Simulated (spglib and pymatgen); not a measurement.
This cell was written in a non-standard basis with a shifted origin.

```
ErMoC2
1.0
    5.67742     3.36322     0.00000
    5.67742     0.00000    10.76235
    5.67742    -3.36322    10.76235
C Er Mo
8 4 4
Direct
  0.67292   0.19861   0.61631
  0.69990   0.64465   0.64329
  0.82012   0.79101   0.26351
  0.15516   0.18939   0.59855
  0.12818   0.74335   0.57157
  0.50178   0.10935   0.44517
  0.00796   0.59699   0.95135
  0.32630   0.27865   0.76969
  0.36184   0.63366   0.80523
  0.19132   0.80418   0.13471
  0.63676   0.58382   0.08015
  0.46624   0.75434   0.40963
  0.70592   0.76140   0.14931
  0.92448   0.82428   0.36787
  0.90360   0.56372   0.84699
  0.12216   0.62660   0.06555
```

Problem. Determine the space group and list the independent atoms.

Solution. Orthorhombic, point group mmm, Pearson symbol oP16; the primitive cell holds 16 atoms. Sites, in one of the equivalent choices of origin:

Space group Pnma (No. 62); a = 5.6774 Å, b = 3.3632 Å, c = 10.7623 Å, α = β = γ = 90.00°

```tsv
atom	site	symmetry	x	y	z
Er	4c	.m.	0.0853	0.2500	0.1375
Mo	4c	.m.	0.0988	0.7500	0.3907
C	4c	.m.	0.1592	0.2500	0.7531
C	4c	.m.	0.2276	0.2500	0.4865
```

The structure is the DFT-relaxed one (GGA, GGA+U or r2SCAN) of Materials Project entry mp-1188769. Worked out with spglib and pymatgen to 0.01 Å.
